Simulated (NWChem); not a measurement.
System meant: CH6BClGe; SMILES [B](Cl)(C)[GeH3]

NWChem input:

```
start job
memory heap 200 mb stack 900 mb global 1100 mb
geometry units angstroms noautoz
  B     -0.444043     0.672462    -0.108806
  Cl     0.816682     1.876149    -0.368250
  Ge     0.170861    -1.310424    -0.042881
  H      0.711458    -1.740909    -1.423067
  H      1.313045    -1.506041     0.974716
  H     -0.973625    -2.276706     0.331423
  C     -1.920462     1.129660     0.082422
  H     -2.166907     0.985711     1.152526
  H     -2.622986     0.477967    -0.462532
  H     -2.108879     2.182442    -0.172160
end
basis spherical
  * library def2-svp
end
dft
  xc pbe0
  iterations 4
  mulliken
end
task dft energy
```

End of the output:

```
    Atom       Charge   Shell Charges
 -----------   ------   -------------------------------------------------------
    1 B    5     5.27   1.97  0.59  0.29  1.37  0.85  0.20
    2 Cl  17    16.80   2.00  1.95  1.02  0.73  5.82  2.25  3.00  0.03
    3 Ge  32    31.80   2.00  2.00  1.94  0.74  0.34  5.99  5.83  1.50  1.28  7.79  2.04  0.37
    4 H    1     1.04   0.60  0.41  0.03
    5 H    1     1.05   0.60  0.41  0.03
    6 H    1     1.06   0.61  0.42  0.03
    7 C    6     6.16   1.96  0.57  0.32  1.90  1.35  0.05
    8 H    1     0.93   0.61  0.25  0.07
    9 H    1     0.94   0.62  0.25  0.07
   10 H    1     0.95   0.63  0.26  0.07

 center of mass
 --------------
 x =   0.10916175 y =  -0.11515170 z =  -0.00133591

 moments of inertia (a.u.)
 ------------------
        1042.541411061450          -0.000000000000           0.000000000000
          -0.000000000000         347.662517202050          -0.000000000000
           0.000000000000          -0.000000000000        1356.986373806163

     Multipole analysis of the density
     ---------------------------------

     L   x y z        total         alpha         beta         nuclear
     -   - - -        -----         -----         ----         -------
     0   0 0 0     -0.000000    -33.000000    -33.000000     66.000000

     1   1 0 0     -0.525339     -0.262670     -0.262670      0.000000
     1   0 1 0      0.128671      0.064336      0.064336      0.000000
     1   0 0 1      0.031760      0.015880      0.015880      0.000000

     2   2 0 0    -32.601986   -115.728215   -115.728215    198.854443
     2   1 1 0     -0.789218      7.190693      7.190693    -15.170603
     2   1 0 1     -0.135271      0.077943      0.077943     -0.291156
     2   0 2 0    -35.201043   -270.631660   -270.631660    506.062278
     2   0 1 1      0.091251     -0.075495     -0.075495      0.242240
     2   0 0 2    -32.863943    -24.670323    -24.670323     16.476702

 ------------------------------------------------------------------------
 dft energy failed                                                                                  0
 ------------------------------------------------------------------------
 ------------------------------------------------------------------------
  current input line :
    23: task dft energy
 ------------------------------------------------------------------------
 ------------------------------------------------------------------------
 This type of error is most commonly associated with calculations not reaching convergence criteria
 ------------------------------------------------------------------------
 For more information see the NWChem manual at https://nwchemgit.github.io

0:dft energy failed:Received an Error in Communication
```

Problem. Find the fault in this run and fix the input.

Solution. The run did not converge; its last values are not results. Cause: the SCF was allowed too few iterations. This input runs:
```
start job
memory heap 200 mb stack 900 mb global 1100 mb
geometry units angstroms noautoz
  B     -0.444043     0.672462    -0.108806
  Cl     0.816682     1.876149    -0.368250
  Ge     0.170861    -1.310424    -0.042881
  H      0.711458    -1.740909    -1.423067
  H      1.313045    -1.506041     0.974716
  H     -0.973625    -2.276706     0.331423
  C     -1.920462     1.129660     0.082422
  H     -2.166907     0.985711     1.152526
  H     -2.622986     0.477967    -0.462532
  H     -2.108879     2.182442    -0.172160
end
basis spherical
  * library def2-svp
end
dft
  xc pbe0
  iterations 150
  mulliken
end
task dft energy
```
It converges to -2602.84688 Ha (PBE0/def2-SVP).
